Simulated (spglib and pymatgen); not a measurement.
**Ho₂OsC₂ structure problem**

Given:

```xyz
20
Lattice="6.4117 0.0000 0.0000 0.0000 5.0855 0.0000 0.0000 0.0000 9.7177" Properties=species:S:1:pos:R:3 pbc="T T T"
Ho     4.3728     1.2714     5.3713
Ho     2.0389     3.8141     4.3464
Ho     5.2448     3.8141     0.5124
Ho     1.1669     1.2714     9.2053
Ho     3.3822     1.2714     2.1229
Ho     3.0295     3.8141     7.5948
Ho     6.2354     3.8141     6.9818
Ho     0.1763     1.2714     2.7359
Os     4.6391     1.2714     8.4090
Os     1.7727     3.8141     1.3087
Os     4.9785     3.8141     3.5502
Os     1.4332     1.2714     6.1675
C      2.9486     1.2714     7.3657
C      3.4632     3.8141     2.3520
C      0.2573     3.8141     2.5069
C      6.1544     1.2714     7.2108
C      5.2910     1.2714     0.5198
C      1.1208     3.8141     9.1979
C      4.3266     3.8141     5.3786
C      2.0851     1.2714     4.3390
```

Problem. Determine the space group and list the independent atoms.

Solution. Orthorhombic, point group mmm, Pearson symbol oP20; the primitive cell holds 20 atoms. Sites, in one of the equivalent choices of origin:

Space group Pnma (No. 62); a = 6.412 Å, b = 5.085 Å, c = 9.718 Å, α = β = γ = 90.00°

```
atom  site  symmetry       x       y       z
----  ----  --------  ------  ------  ------
Ho      4c       .m.  0.1820  0.2500  0.9473
Ho      4c       .m.  0.0275  0.2500  0.2815
Os      4c       .m.  0.2235  0.2500  0.6347
C       4c       .m.  0.0401  0.7500  0.2580
C       4c       .m.  0.3252  0.2500  0.4465
```

Coordinates from mp-1212373 of the Materials Project (computed, not measured). By spglib and pymatgen, symprec 0.01 Å.
